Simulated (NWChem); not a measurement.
```json
[
 {"": "A", "SMILES": "[NH2][AlH2]", "formula": "AlNH4", "geometry optimised at": "B3LYP/6-31G* (spherical d)"},
 {"": "B", "SMILES": "OCC[SiH3]", "formula": "C2H8OSi", "geometry optimised at": "B3LYP/6-31G* (spherical d)"},
 {"": "C", "SMILES": "[NH2][Pb][NH2]", "formula": "PbN2H4, singlet", "geometry optimised at": "PBE0/def2-SVP"},
 {"": "D", "SMILES": "[F][Sb]([F])[F]", "formula": "SbF3", "geometry optimised at": "PBE0/def2-SVP"}
]
```

Task: Rank by dipole moment, lowest first, as NWChem gives it at LC-wPBE (HJS exchange hole, range parameter 0.4 per bohr)/def2-TZVP; def2 core potentials past Kr. Flexible species stand in one conformer each, which need not be the lowest.

Result: C (0.90 D), A (1.19 D), B (1.49 D), D (4.00 D)
